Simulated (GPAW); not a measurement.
# Polarising 2H-ScBr2 monolayer with a field along the normal

The dipole of the cell at several fields, atoms fixed. What does the strongest field give, and what length does the slope stand for?

Set-up. GPAW 26.7.0, plane waves (400 eV), PAW setups, PBE, 9×9 mesh, a dipole layer in the vacuum; geometry relaxed without an applied field with GPAW. The cell's area is 11.80 Å², and e/ε0 = 180.95 V Å.

Results, with one row withheld:

| field (V/Å) | dipole (e Å) |
| --- | --- |
| −0.2 | −0.0655 |
| −0.1 | −0.0327 |
| −0.05 | −0.0164 |
| 0.05 | 0.0164 |
| 0.1 | 0.0328 |
| 0.2 | 0.0655 |
| 0.3 | ? |

**Question.** What is the dipole at 0.3 V/Å?

A: A line through the 6 points has the slope α = 0.328 e Å per V/Å and the intercept p₀ = 0.0000 e Å (r.m.s. residual 2.7e−05). At 0.3 V/Å it gives p = 0.0000 + 0.328 × 0.3 = 0.0983 e Å; the run gives 0.0983 e Å, so the response stays linear to 0.0 % of the induced part. Dividing by ε0 and the area: α/(ε0 A) = 0.328 × 180.95 / 11.80 = 5.02 Å, against 3.46 Å between the outer nuclei.

**Limits.** This is the electronic response alone; ions that move would add to it in polar layers. No run was spin-polarised, so magnetic states weren't tested.

Measured cost of this study's runs, whether or not they are used above (GPAW, PBE, ScBr2, 3 atoms, k-mesh 9×9), all on 1 thread of Intel Xeon 6975P-C (Granite Rapids), shared host:

| run | cutoff | runs | wall time |
| --- | --- | --- | --- |
| relaxation | 600 eV | 1 | 2.5 min |
| whole script | 400 eV | 8 | 15 to 54 s each |
